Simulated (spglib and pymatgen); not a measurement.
## CsTmSiS4 structure problem

Given:

```yaml
crystal:
  lattice:
    - [6.36108, 0.00000, 0.00000]
    - [0.00000, 6.71533, 0.00000]
    - [0.00000, 0.00000, 18.00700]
  atoms:
    - { symbol: Cs, position: [0.50243, 0.99349, 0.96749] }
    - { symbol: Cs, position: [0.99757, 0.00651, 0.46749] }
    - { symbol: Cs, position: [0.00243, 0.50651, 0.03251] }
    - { symbol: Cs, position: [0.49757, 0.49349, 0.53251] }
    - { symbol: Tm, position: [0.29215, 0.97875, 0.22873] }
    - { symbol: Tm, position: [0.20785, 0.02125, 0.72873] }
    - { symbol: Tm, position: [0.79215, 0.52125, 0.77127] }
    - { symbol: Tm, position: [0.70785, 0.47875, 0.27127] }
    - { symbol: Si, position: [0.79160, 0.01792, 0.17066] }
    - { symbol: Si, position: [0.70840, 0.98208, 0.67066] }
    - { symbol: Si, position: [0.29160, 0.48208, 0.82934] }
    - { symbol: Si, position: [0.20840, 0.51792, 0.32934] }
    - { symbol: S, position: [0.05622, 0.01107, 0.09965] }
    - { symbol: S, position: [0.44378, 0.98893, 0.59965] }
    - { symbol: S, position: [0.55622, 0.48893, 0.90035] }
    - { symbol: S, position: [0.94378, 0.51107, 0.40035] }
    - { symbol: S, position: [0.60044, 0.91908, 0.77998] }
    - { symbol: S, position: [0.89956, 0.08092, 0.27998] }
    - { symbol: S, position: [0.10044, 0.58092, 0.22002] }
    - { symbol: S, position: [0.39956, 0.41908, 0.72002] }
    - { symbol: S, position: [0.56647, 0.24848, 0.15016] }
    - { symbol: S, position: [0.93353, 0.75152, 0.65016] }
    - { symbol: S, position: [0.06647, 0.25152, 0.84984] }
    - { symbol: S, position: [0.43353, 0.74848, 0.34984] }
    - { symbol: S, position: [0.60245, 0.75429, 0.16021] }
    - { symbol: S, position: [0.89755, 0.24571, 0.66021] }
    - { symbol: S, position: [0.10245, 0.74571, 0.83979] }
    - { symbol: S, position: [0.39755, 0.25429, 0.33979] }
```

Task: What is the symmetry of this crystal? Give space group, standard cell and sites.

Result: Orthorhombic, point group 222, Pearson symbol oP28; the primitive cell holds 28 atoms. Sites, in one of the equivalent choices of origin:

Space group P2₁2₁2₁ (No. 19); a = 6.361 Å, b = 6.715 Å, c = 18.007 Å, α = β = γ = 90.00°

| atom | site | symmetry | x | y | z |
|---|---|---|---|---|---|
| Cs | 4a | 1 | 0.0024 | 0.5065 | 0.0325 |
| Tm | 4a | 1 | 0.2078 | 0.0212 | 0.7287 |
| Si | 4a | 1 | 0.7916 | 0.0179 | 0.1707 |
| S | 4a | 1 | 0.0562 | 0.0111 | 0.0997 |
| S | 4a | 1 | 0.1004 | 0.5809 | 0.2200 |
| S | 4a | 1 | 0.5665 | 0.2485 | 0.1502 |
| S | 4a | 1 | 0.3975 | 0.2543 | 0.3398 |

The structure is the DFT-relaxed one (GGA, GGA+U or r2SCAN) of Materials Project entry mp-1194326. Analysis: spglib and pymatgen, 0.01 Å.
